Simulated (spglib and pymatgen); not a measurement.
The cell below is in an arbitrary setting: basis, origin, orientation and order of atoms are not standard.

```cif
data_Ce2Ge8Mn4O24
_chemical_formula_sum 'Ce2 Ge8 Mn4 O24'
_space_group_name_H-M_alt 'P 1'
_space_group_IT_number 1
_cell_length_a 14.97458
_cell_length_b 9.98867
_cell_length_c 14.12611
_cell_angle_alpha 135.000
_cell_angle_beta 90.000
_cell_angle_gamma 48.161
loop_
_space_group_symop_operation_xyz
  'x, y, z'
loop_
_atom_site_label
_atom_site_type_symbol
_atom_site_fract_x
_atom_site_fract_y
_atom_site_fract_z
_atom_site_occupancy
Ce1 Ce 0.41120 0.52949 0.31041 1
Ce2 Ce 0.41120 0.52949 0.81041 1
Ge1 Ge 0.91120 0.25545 0.03637 1
Ge2 Ge 0.91120 0.80353 0.58445 1
Ge3 Ge 0.91120 0.80353 0.81041 1
Ge4 Ge 0.91120 0.80353 0.31041 1
Ge5 Ge 0.91120 0.25545 0.81041 1
Ge6 Ge 0.91120 0.25545 0.53637 1
Ge7 Ge 0.91120 0.80353 0.08445 1
Ge8 Ge 0.91120 0.25545 0.31041 1
Mn1 Mn 0.41120 0.02949 0.56041 1
Mn2 Mn 0.41120 0.52949 0.06041 1
Mn3 Mn 0.41120 0.52949 0.56041 1
Mn4 Mn 0.41120 0.02949 0.06041 1
O1 O 0.16722 0.28722 0.13783 1
O2 O 0.16722 0.28722 0.74072 1
O3 O 0.73818 0.37553 0.60344 1
O4 O 0.65518 0.14442 0.25276 1
O5 O 0.65518 0.93864 0.88010 1
O6 O 0.16722 0.91456 0.86806 1
O7 O 0.65518 0.31130 0.14987 1
O8 O 0.65518 0.31130 0.75276 1
O9 O 0.73818 0.37553 0.36342 1
O10 O 0.16722 0.91456 0.63783 1
O11 O 0.73818 0.61555 0.10344 1
O12 O 0.65518 0.14442 0.48299 1
O13 O 0.16722 0.74768 0.36806 1
O14 O 0.16722 0.12034 0.47095 1
O15 O 0.08422 0.44343 0.01738 1
O16 O 0.73818 0.13551 0.86342 1
O17 O 0.65518 0.77176 0.38010 1
O18 O 0.16722 0.74768 0.97095 1
O19 O 0.16722 0.12034 0.24072 1
O20 O 0.65518 0.77176 0.98299 1
O21 O 0.65518 0.93864 0.64987 1
O22 O 0.08422 0.68345 0.51738 1
O23 O 0.08422 0.92347 0.25740 1
O24 O 0.08422 0.68345 0.75740 1
```

Problem. Reduce this cell to its standard setting and name the space group.

Solution. Tetragonal, point group 4/mmm, Pearson symbol tP38; the primitive cell holds 38 atoms. Sites, in one of the equivalent choices of origin:

Space group P4/nbm, origin choice 1 (No. 125); a = b = 9.989 Å, c = 4.969 Å, α = β = γ = 90.00°

```json
[
 {"atom": "Ce", "site": "2b", "symmetry": "422", "x": "0.5000", "y": "0.5000", "z": "0.5000"},
 {"atom": "Mn", "site": "4f", "symmetry": "..2/m", "x": "0.2500", "y": "0.2500", "z": "0.5000"},
 {"atom": "Ge", "site": "8k", "symmetry": ".2.", "x": "0.0000", "y": "0.2740", "z": "0.0000"},
 {"atom": "O", "site": "16n", "symmetry": "1", "x": "0.0834", "y": "0.1863", "z": "0.2560"},
 {"atom": "O", "site": "8m", "symmetry": "..m", "x": "0.3800", "y": "0.1200", "z": "0.1730"}
]
```

Coordinates from mp-21635 of the Materials Project (computed, not measured). Worked out with spglib and pymatgen to 0.01 Å.
